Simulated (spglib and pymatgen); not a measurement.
Space group P4₂/mnm (No. 136); a = 9.4472 Å, b = 9.4472 Å, c = 4.6791 Å, α = 90.00°, β = 90.00°, γ = 90.00°

```csv
atom,site,symmetry,x,y,z
Na,4f,m.2m,0.3586,0.3586,0.0000
Na,8i,m..,0.0262,0.3416,0.0000
Co,4g,m.2m,0.1769,0.1769,0.5000
O,8i,m..,0.1952,0.5402,0.0000
```

Problem. Describe the stacking of atomic layers parallel to (001) and the surface mesh of an ideal cut.

Solution. Surface mesh 9.447 Å × 9.447 Å, angle 90.0°, area 89.25 Å². The stacking repeats (up to a lateral shift) every 4.679 Å. Layers (atoms within 0.1 Å grouped), per mesh:

```tsv
layer	height (Å)	atoms	gap to next (Å)
1	0.00	Co2 Na6 O4	2.34
2	2.34	Co2 Na6 O4	2.34
```

Coordinates from mp-28824 of the Materials Project (computed, not measured). Analysis: spglib and pymatgen, 0.01 Å.
